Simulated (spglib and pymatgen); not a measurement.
An unreduced description of a crystal follows.

```
ZrCuSiP
1.0
   -6.89944     6.07182    -4.38129
   -2.32733    -1.77291     4.15530
    0.22755     0.67356     3.52245
Cu P Si Zr
2 2 2 2
Direct
  0.36078   0.47374   0.35210
  0.36078   0.97374   0.35210
  0.18897   0.97374   0.68029
  0.53259   0.47374   0.02391
  0.86078   0.47374   0.85210
  0.86078   0.97374   0.85210
  0.08940   0.47374   0.58072
  0.63216   0.97374   0.12348
```

Question: Reduce this cell to its standard setting and name the space group.

Answer: Tetragonal, point group 4/mmm, Pearson symbol tP8; the primitive cell holds 8 atoms. Sites, in one of the equivalent choices of origin:

Space group P4/nmm, origin choice 1 (No. 129); a = 3.5935 Å, b = 3.5935 Å, c = 9.5264 Å, α = 90.00°, β = 90.00°, γ = 90.00°

| atom | site | symmetry | x | y | z |
|---|---|---|---|---|---|
| Zr | 2c | 4mm | 0.5000 | 0.0000 | 0.2286 |
| Si | 2a | -4m2 | 0.0000 | 0.0000 | 0.0000 |
| Cu | 2b | -4m2 | 0.5000 | 0.5000 | 0.5000 |
| P | 2c | 4mm | 0.0000 | 0.5000 | 0.3282 |

Coordinates from mp-20588 of the Materials Project (computed, not measured). Analysis: spglib and pymatgen, 0.01 Å.
